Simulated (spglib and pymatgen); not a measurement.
A powder of PmCl₂ is tetragonal.

Simulated powder pattern, Cu Kα, λ = 1.54184 Å (kinematic, ideal powder, no thermal factors, no anomalous dispersion; the 18 strongest lines at most, above 1 %, up to 2θ = 90°):

| 2θ (°) | I/Imax (%) |
|---|---|
| 17.72 | 100 |
| 25.16 | 11 |
| 28.34 | 52 |
| 31.08 | 11 |
| 35.87 | 34 |
| 38.25 | 66 |
| 40.28 | 22 |
| 46.33 | 25 |
| 51.64 | 11 |
| 53.44 | 13 |
| 55.03 | 6.1 |
| 55.38 | 9.9 |
| 59.95 | 13 |
| 64.80 | 11 |
| 67.77 | 9.5 |
| 71.88 | 14 |
| 76.34 | 6.5 |
| 77.51 | 12 |

Problem. What lattice and cell parameters give these lines?

Solution. Centring P, a = b = 7.0801 Å, c = 3.5166 Å, α = β = γ = 90.00°. Lines: 17.72° (110), 25.16° (200), 28.34° (101), 31.08° (111), 35.87° (220), 38.25° (211), 40.28° (310), 46.33° (301), 51.64° (400), 53.44° (321), 55.03° (330), 55.38° (112), 59.95° (411), 64.80° (222), 67.77° (312), 71.88° (431)+(501), 76.34° (402), 77.51° (521). The structure behind the pattern has space group P4₂/mnm (No. 136); the lines alone need not fix it.

The structure is the DFT-relaxed one (GGA, GGA+U or r2SCAN) of Materials Project entry mp-863657. Worked out with spglib and pymatgen to 0.01 Å.
